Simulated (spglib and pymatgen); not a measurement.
**Ce$_{4}$C$_{2}$Br$_{5}$ in Immm**

Space group Immm (No. 71); a = 3.924 Å, b = 8.220 Å, c = 18.159 Å, α = 90.00°, β = 90.00°, γ = 90.00°

```json
[
 {"atom": "Ce", "site": "4j", "symmetry": "mm2", "x": "0.0000", "y": "0.5000", "z": "0.1638"},
 {"atom": "Ce", "site": "4h", "symmetry": "m2m", "x": "0.0000", "y": "0.1993", "z": "0.5000"},
 {"atom": "C", "site": "4j", "symmetry": "mm2", "x": "0.0000", "y": "0.5000", "z": "0.0390"},
 {"atom": "Br", "site": "8l", "symmetry": "m..", "x": "0.0000", "y": "0.2777", "z": "0.3355"},
 {"atom": "Br", "site": "2a", "symmetry": "mmm", "x": "0.0000", "y": "0.0000", "z": "0.0000"}
]
```

Q: List all atoms of the conventional cell.

A: 22 atoms, in fractional coordinates:

| atom | x | y | z |
|---|---|---|---|
| Ce | 0.0000 | 0.5000 | 0.1638 |
| Ce | 0.0000 | 0.5000 | 0.8362 |
| Ce | 0.5000 | 0.0000 | 0.3362 |
| Ce | 0.5000 | 0.0000 | 0.6638 |
| Ce | 0.0000 | 0.1993 | 0.5000 |
| Ce | 0.0000 | 0.8007 | 0.5000 |
| Ce | 0.5000 | 0.3007 | 0.0000 |
| Ce | 0.5000 | 0.6993 | 0.0000 |
| C | 0.0000 | 0.5000 | 0.0390 |
| C | 0.0000 | 0.5000 | 0.9610 |
| C | 0.5000 | 0.0000 | 0.4610 |
| C | 0.5000 | 0.0000 | 0.5390 |
| Br | 0.0000 | 0.2777 | 0.3355 |
| Br | 0.0000 | 0.2777 | 0.6645 |
| Br | 0.0000 | 0.7223 | 0.3355 |
| Br | 0.0000 | 0.7223 | 0.6645 |
| Br | 0.5000 | 0.2223 | 0.1645 |
| Br | 0.5000 | 0.2223 | 0.8355 |
| Br | 0.5000 | 0.7777 | 0.1645 |
| Br | 0.5000 | 0.7777 | 0.8355 |
| Br | 0.0000 | 0.0000 | 0.0000 |
| Br | 0.5000 | 0.5000 | 0.5000 |

The structure is the DFT-relaxed one (GGA, GGA+U or r2SCAN) of Materials Project entry mp-574262. By spglib and pymatgen, symprec 0.01 Å.
